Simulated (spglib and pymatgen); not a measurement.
An unreduced description of a crystal follows.

```
BaBiSe3
1.0
   14.59104     1.25249    -7.32927
  -18.38802   -14.69715    -2.52724
   -5.57084   -10.69878   -12.91867
Ba Bi Se
8 8 24
Cartesian
 -6.56682 -13.25487 -12.24376
 -9.53388 -16.73939 -13.48056
 -6.55291  -9.97631  -9.02490
 -0.84738 -11.84375 -11.01557
  4.32331  -5.04225  -7.45585
  6.89742  -5.74145 -12.84999
  2.21121  -8.50092  -9.62076
  3.09107  -1.91819  -4.10968
 -1.04074  -3.89091  -3.62339
 -3.21548  -7.14835  -5.26755
-12.61880 -15.38615 -10.34179
 -8.81850 -14.24374  -8.25987
-18.70000 -19.34170 -10.50756
 -2.49596  -7.88771  -9.64040
 -9.22005 -11.22252  -5.30104
  1.56145 -11.09817 -14.72815
  1.42828  -4.71063  -5.54433
  9.75839  -6.02034 -14.82030
-12.63142 -18.60535 -12.69900
 -2.97348  -3.13557  -1.87166
 -0.58769  -8.60517 -11.43440
 -3.40394 -13.99438 -11.83657
 -4.01203 -14.68578 -14.12034
 -6.57888 -17.64639 -15.59422
-12.22369 -12.29581  -4.76790
 -9.74750 -14.10802 -11.10337
-11.99823 -15.17152  -7.66459
 -6.76560 -10.13057  -5.69849
  4.51662  -9.82276 -15.71110
 -0.94242 -12.01143 -14.25585
 -8.49301 -21.85466 -21.22904
-15.04878 -16.51599  -9.90208
 -0.52100  -7.93880  -7.12250
-16.64114 -20.00415 -12.13505
  3.61437  -6.88924 -12.86389
  7.12636  -3.15143  -8.27057
 -5.18814  -6.61935  -3.49124
 -6.40083 -13.19703  -8.88100
 -4.21249 -10.79121 -11.77185
 -8.92469  -8.44102  -2.45572
```

Q: Find the space group, the conventional cell and the occupied Wyckoff positions.

A: Orthorhombic, point group 222, Pearson symbol oP40; the primitive cell holds 40 atoms. Sites, in one of the equivalent choices of origin:

Space group P2₁2₁2₁ (No. 19); a = 4.4792 Å, b = 16.3764 Å, c = 17.0976 Å, α = β = γ = 90.00°

| atom | site | symmetry | x | y | z |
|---|---|---|---|---|---|
| Ba | 4a | 1 | 0.7848 | 0.1079 | 0.0903 |
| Ba | 4a | 1 | 0.2410 | 0.4640 | 0.1692 |
| Bi | 4a | 1 | 0.2595 | 0.1281 | 0.5307 |
| Bi | 4a | 1 | 0.2621 | 0.2167 | 0.2972 |
| Se | 4a | 1 | 0.6495 | 0.2915 | 0.1862 |
| Se | 4a | 1 | 0.2648 | 0.0253 | 0.9721 |
| Se | 4a | 1 | 0.2690 | 0.0672 | 0.2285 |
| Se | 4a | 1 | 0.2248 | 0.3997 | 0.3676 |
| Se | 4a | 1 | 0.3038 | 0.6783 | 0.0946 |
| Se | 4a | 1 | 0.3418 | 0.2654 | 0.0695 |

The structure is the DFT-relaxed one (GGA, GGA+U or r2SCAN) of Materials Project entry mp-27365. By spglib and pymatgen, symprec 0.01 Å.
